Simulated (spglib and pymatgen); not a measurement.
Space group Fm-3m (No. 225); a = 11.0928 Å, b = 11.0928 Å, c = 11.0928 Å, α = 90.00°, β = 90.00°, γ = 90.00°

```tsv
atom	site	symmetry	x	y	z
Cs	8c	-43m	0.2500	0.2500	0.2500
Li	4a	m-3m	0.0000	0.0000	0.0000
In	4b	m-3m	0.5000	0.5000	0.5000
Br	24e	4m.m	0.0000	0.0000	0.2541
```

Question: List all atoms of the conventional cell.

Answer: 40 atoms, in fractional coordinates:

| atom | x | y | z |
|---|---|---|---|
| Cs | 0.2500 | 0.2500 | 0.2500 |
| Cs | 0.2500 | 0.2500 | 0.7500 |
| Cs | 0.2500 | 0.7500 | 0.2500 |
| Cs | 0.2500 | 0.7500 | 0.7500 |
| Cs | 0.7500 | 0.2500 | 0.2500 |
| Cs | 0.7500 | 0.2500 | 0.7500 |
| Cs | 0.7500 | 0.7500 | 0.2500 |
| Cs | 0.7500 | 0.7500 | 0.7500 |
| Li | 0.0000 | 0.0000 | 0.0000 |
| Li | 0.0000 | 0.5000 | 0.5000 |
| Li | 0.5000 | 0.0000 | 0.5000 |
| Li | 0.5000 | 0.5000 | 0.0000 |
| In | 0.0000 | 0.0000 | 0.5000 |
| In | 0.0000 | 0.5000 | 0.0000 |
| In | 0.5000 | 0.0000 | 0.0000 |
| In | 0.5000 | 0.5000 | 0.5000 |
| Br | 0.0000 | 0.0000 | 0.2541 |
| Br | 0.0000 | 0.0000 | 0.7459 |
| Br | 0.0000 | 0.2459 | 0.5000 |
| Br | 0.0000 | 0.2541 | 0.0000 |
| Br | 0.0000 | 0.5000 | 0.2459 |
| Br | 0.0000 | 0.5000 | 0.7541 |
| Br | 0.0000 | 0.7459 | 0.0000 |
| Br | 0.0000 | 0.7541 | 0.5000 |
| Br | 0.2459 | 0.0000 | 0.5000 |
| Br | 0.2459 | 0.5000 | 0.0000 |
| Br | 0.2541 | 0.0000 | 0.0000 |
| Br | 0.2541 | 0.5000 | 0.5000 |
| Br | 0.5000 | 0.0000 | 0.2459 |
| Br | 0.5000 | 0.0000 | 0.7541 |
| Br | 0.5000 | 0.2459 | 0.0000 |
| Br | 0.5000 | 0.2541 | 0.5000 |
| Br | 0.5000 | 0.5000 | 0.2541 |
| Br | 0.5000 | 0.5000 | 0.7459 |
| Br | 0.5000 | 0.7459 | 0.5000 |
| Br | 0.5000 | 0.7541 | 0.0000 |
| Br | 0.7459 | 0.0000 | 0.0000 |
| Br | 0.7459 | 0.5000 | 0.5000 |
| Br | 0.7541 | 0.0000 | 0.5000 |
| Br | 0.7541 | 0.5000 | 0.0000 |

Coordinates from mp-989405 of the Materials Project (computed, not measured). Worked out with spglib and pymatgen to 0.01 Å.
